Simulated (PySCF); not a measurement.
CH2ClFOSi, SMILES O=C[Si@H](F)Cl.

The structure is a stationary point at B3LYP-D3(BJ)/def2-SVP. The structure was generated by enumeration; whether it is a known compound was not checked. Other conformers were not sampled.

Two levels are set side by side: TDA-PBE/def2-SVPD (PySCF) and TDA-CAM-B3LYP/def2-SVPD (PySCF). Vertical, same geometry. The lowest singlet is HOMO→LUMO 100 % with PBE and HOMO→LUMO 95 % with the other functional; states are paired by order. Differences are taken from unrounded values.

```tsv
quantity	TDA-CAM-B3LYP
lowest singlet excitation (eV)	3.25
lowest triplet excitation (TDA) (eV)	2.51
first bright state (f over 0.05) (eV)	7.45
its oscillator strength	0.08
```

Problem. What does TDA-PBE give, and how far is it from TDA-CAM-B3LYP? (The exact figures need the calculation; the answer reports its results.)

Solution. 
| quantity | TDA-PBE | TDA-PBE minus TDA-CAM-B3LYP |
|---|---|---|
| lowest singlet excitation (eV) | 3.06 | -0.18 |
| lowest triplet excitation (TDA) (eV) | 2.32 | -0.19 |
| first bright state (f over 0.05) (eV) | 6.37 | -1.07 |
| its oscillator strength | 0.06 | -0.01 |

A lower first singlet is the usual sign of a functional without exact exchange. Differences between two approximate levels are no errors against the true value.

Rough cost on one machine, each run with all the roots and properties that it gave: TDA-CAM-B3LYP against TDA-PBE about 4 times.
